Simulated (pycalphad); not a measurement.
CALPHAD calculation (pycalphad, COST 507 light-alloy database (1999)), 1 atm. The data set is of 1999 and partly superseded. Phase fractions are per mole of atoms.

### Question
Give the equilibrium state of Al-72.49Cu (wt.%) at 850 K.

### Answer
```
T = 850.00 K, P = 101325 Pa, N = 1 mol of atoms
G = -54743 J/mol, H = -5478 J/mol, S = 57.96 J/(mol K)  (SER reference)
chemical potentials (J/mol): Al -39980, Cu -67939
phase             fraction      x(Al)      x(Cu)
ALCU_ETA            0.5613     0.4892     0.5108
ALCU_ZETA           0.4387     0.4500     0.5500
```

### Question
Give the equilibrium state of Al-72.49Cu (wt.%) at 950 K.

### Answer
ALCU_EPSILON, fraction 0.886, with 74.0 Cu wt.%; liquid, fraction 0.114, with 59.1 Cu wt.%.

Database names, with the compositions (at.%) that they take in these runs: ALCU_EPSILON: Cu 54-57 Al 43-46; ALCU_ETA: Cu 50 Al 49; ALCU_ZETA: Cu 55 Al 45.
